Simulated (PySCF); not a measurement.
Cl2OW, neutral, multiplicity 3. Atoms are numbered in the order given.

```xyz
4

W      0.0000     0.0000     0.2148
O      0.0000     0.0000     1.9043
Cl     0.0000    -2.0072    -0.9157
Cl     0.0000     2.0072    -0.9157
```
Charge 0, spin multiplicity 3.

The structure is a stationary point at B3LYP-D3(BJ)/def2-SVP. The spin state was assumed, not searched. The def2 effective core potentials stand for the cores of W; spin–orbit coupling is left out.

The numbers are results of PBE0/def2-TZVPD (PySCF), not measurements.

Mulliken values depend strongly on the basis, most of all with diffuse functions as here. ESP charges are fitted to the potential on shells at 1.4 to 2.0 van der Waals radii. Atomic charges (e):

```json
[
 {"atom": "W1", "ESP fit": "0.64", "Mulliken": "1.24", "Mulliken spin": "2.18"},
 {"atom": "O2", "ESP fit": "-0.30", "Mulliken": "-0.38", "Mulliken spin": "-0.18"},
 {"atom": "Cl3", "ESP fit": "-0.17", "Mulliken": "-0.43", "Mulliken spin": "0.00"},
 {"atom": "Cl4", "ESP fit": "-0.17", "Mulliken": "-0.43", "Mulliken spin": "0.00"}
]
```
